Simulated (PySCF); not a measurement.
C$_{4}$H$_{11}$Ge, charge +1, singlet, geometry from GFN2-xTB (a state made from the parent by changing its charge); PBE/STO-3G (PySCF).

The PySCF input:
```python
from pyscf import gto, scf, dft

mol = gto.M(
    atom='''
C    -1.02702939    1.11694909   -1.27117186
C    -0.85888440   -0.09061558   -0.36669779
C    -0.82800152   -1.39229470   -1.14064660
C    -1.81361696   -0.08740690    0.80745059
Ge    1.10105706    0.10855219    0.48245816
H    -2.00154188    1.05328208   -1.75530298
H    -0.99496567    2.05101403   -0.70911768
H    -0.26920108    1.14102867   -2.05610305
H    -0.71366321   -2.25287965   -0.48084348
H    -1.76878895   -1.50543402   -1.67844491
H    -0.02588732   -1.39774054   -1.88321167
H    -1.66822110   -0.95779297    1.44870377
H    -1.71169510    0.82161195    1.40515435
H    -2.83621088   -0.11747452    0.43276903
H     1.47959219    0.68545858    1.88359340
H     2.44195085   -0.27453491   -0.21946383
''',
    basis='sto-3g',
    charge=1,
    verbose=4,
)

mf = dft.RKS(mol)
mf.xc = 'pbe'
mf.grids.atom_grid = (99, 590)
mf.grids.prune = None
mf.kernel()
```

The log (banner, timings and long lists left out):

```
PySCF version 2.14.0

[INPUT] verbose = 4
[INPUT] num. atoms = 16
[INPUT] num. electrons = 66
[INPUT] charge = 1
[INPUT] spin (= nelec alpha-beta = 2S) = 0
[INPUT] symmetry False subgroup None
[INPUT] Mole.unit = angstrom
[INPUT] Symbol           X                Y                Z      unit          X                Y                Z       unit  Magmom
[INPUT]  1 C     -1.027029390000   1.116949090000  -1.271171860000 AA   -1.940804268979   2.110727875182  -2.402166672654 Bohr   0.0
[INPUT]  2 C     -0.858884400000  -0.090615580000  -0.366697790000 AA   -1.623056288661  -0.171238628819  -0.692958393583 Bohr   0.0
[INPUT]  3 C     -0.828001520000  -1.392294700000  -1.140646600000 AA   -1.564696103524  -2.631055667683  -2.155509678916 Bohr   0.0
[INPUT]  4 C     -1.813616960000  -0.087406900000   0.807450590000 AA   -3.427239349266  -0.165175102397   1.525860474218 Bohr   0.0
[INPUT]  5 Ge     1.101057060000   0.108552190000   0.482458160000 AA    2.080696290919   0.205133909322   0.911713788962 Bohr   0.0
[INPUT]  6 H     -2.001541880000   1.053282080000  -1.755302980000 AA   -3.782365980047   1.990414663112  -3.317041897833 Bohr   0.0
[INPUT]  7 H     -0.994965670000   2.051014030000  -0.709117680000 AA   -1.880212619644   3.875854794340  -1.340038205287 Bohr   0.0
[INPUT]  8 H     -0.269201080000   1.141028670000  -2.056103050000 AA   -0.508716313637   2.156231686577  -3.885471648383 Bohr   0.0
[INPUT]  9 H     -0.713663210000  -2.252879650000  -0.480843480000 AA   -1.348628012078  -4.257325530106  -0.908662485983 Bohr   0.0
[INPUT] 10 H     -1.768788950000  -1.505434020000  -1.678444910000 AA   -3.342526687657  -2.844857996403  -3.171801195070 Bohr   0.0
[INPUT] 11 H     -0.025887320000  -1.397740540000  -1.883211670000 AA   -0.048919944899  -2.641346813802  -3.558754290885 Bohr   0.0
[INPUT] 12 H     -1.668221100000  -0.957792970000   1.448703770000 AA   -3.152480994221  -1.809966397334   2.737653360925 Bohr   0.0
[INPUT] 13 H     -1.711695100000   0.821611950000   1.405154350000 AA   -3.234634947760   1.552621566170   2.655356884241 Bohr   0.0
[INPUT] 14 H     -2.836210880000  -0.117474520000   0.432769030000 AA   -5.359661794712  -0.221994669415   0.817814941894 Bohr   0.0
[INPUT] 15 H      1.479592190000   0.685458580000   1.883593400000 AA    2.796024015145   1.295328985933   3.559475656038 Bohr   0.0
[INPUT] 16 H      2.441950850000  -0.274534910000  -0.219463830000 AA    4.614618316149  -0.518795791532  -0.414726532948 Bohr   0.0

nuclear repulsion = 353.855674047803
number of shells = 31
number of NR pGTOs = 147
number of NR cGTOs = 49
basis = sto-3g
ecp = {}

******** <class 'pyscf.dft.rks.RKS'> ********
method = RKS
initial guess = minao
damping factor = 0
level_shift factor = 0
DIIS = <class 'pyscf.scf.diis.CDIIS'>
diis_start_cycle = 1
diis_space = 8
diis_damp = 0
SCF conv_tol = 1e-09
SCF conv_tol_grad = None
SCF max_cycles = 50
direct_scf = True
direct_scf_tol = 1e-13
XC library pyscf.dft.libxc version 7.1.2
    S. Lehtola, C. Steigemann, M. J. T. Oliveira, and M. A. L. Marques,  SoftwareX 7, 1–5 (2018)
XC functionals = pbe
    J. P. Perdew, K. Burke, and M. Ernzerhof,  Phys. Rev. Lett. 77, 3865 (1996)
    J. P. Perdew, K. Burke, and M. Ernzerhof,  Phys. Rev. Lett. 78, 1396 (1997)
    J. P. Perdew, K. Burke, and M. Ernzerhof,  Phys. Rev. Lett. 77, 3865 (1996)
    J. P. Perdew, K. Burke, and M. Ernzerhof,  Phys. Rev. Lett. 78, 1396 (1997)
radial grids:
    Treutler-Ahlrichs [JCP 102, 346 (1995); DOI:10.1063/1.469408] (M4) radial grids

becke partition: Becke, JCP 88, 2547 (1988); DOI:10.1063/1.454033
pruning grids: None
grids dens level: 3
symmetrized grids: False
atomic radii adjust function: <function treutler_atomic_radii_adjust>
User specified grid scheme (99, 590)
small_rho_cutoff = 0
Set gradient conv threshold to 3.16228e-05
Initial guess from minao.
tot grids = 934560
init E= -2207.26766939541
  HOMO = -0.447719903663914  LUMO = -0.361087872865377  gap/eV = 2.35738
cycle= 1 E= -2209.28544576891  delta_E= -2.02  |g|= 0.371  |ddm|= 4.58
  HOMO = -0.171114932602511  LUMO = -0.165669049915898  gap/eV = 0.14819
cycle= 2 E= -2206.07017072092  delta_E= 3.22  |g|=    3  |ddm|= 3.93
  HOMO = -0.365161936887199  LUMO = -0.283414513750709  gap/eV = 2.22446
cycle= 3 E= -2209.32647461263  delta_E= -3.26  |g|= 0.206  |ddm|= 3.61
  HOMO = -0.357123036240082  LUMO = -0.30645601973059  gap/eV = 1.37872
cycle= 4 E= -2209.33978982631  delta_E= -0.0133  |g|= 0.052  |ddm|= 0.348
  HOMO = -0.366005016784061  LUMO = -0.313896647036149  gap/eV = 1.41794
cycle= 5 E= -2209.34058752014  delta_E= -0.000798  |g|= 0.0151  |ddm|= 0.101
  HOMO = -0.364211361206752  LUMO = -0.310802071700567  gap/eV = 1.45334
cycle= 6 E= -2209.3406981202  delta_E= -0.000111  |g|= 0.00367  |ddm|= 0.0338
  HOMO = -0.364062535514614  LUMO = -0.310687293199075  gap/eV = 1.45241
cycle= 7 E= -2209.34070238727  delta_E= -4.27e-06  |g|= 0.000732  |ddm|= 0.00623
  HOMO = -0.364086049121332  LUMO = -0.310631218596478  gap/eV = 1.45458
cycle= 8 E= -2209.34070259515  delta_E= -2.08e-07  |g|= 8.51e-05  |ddm|= 0.00137
  HOMO = -0.36410561729541  LUMO = -0.310633558652266  gap/eV = 1.45505
cycle= 9 E= -2209.3407025975  delta_E= -2.35e-09  |g|= 3.23e-05  |ddm|= 0.000179
  HOMO = -0.364117595972984  LUMO = -0.31063583695158  gap/eV = 1.45531
cycle= 10 E= -2209.34070259788  delta_E= -3.74e-10  |g|= 3.53e-06  |ddm|= 6.12e-05
  HOMO = -0.364115897555875  LUMO = -0.310635602358609  gap/eV = 1.45527
Extra cycle  E= -2209.34070259788  delta_E= -6.37e-12  |g|= 3.53e-06  |ddm|= 1.3e-05
converged SCF energy = -2209.34070259788
```
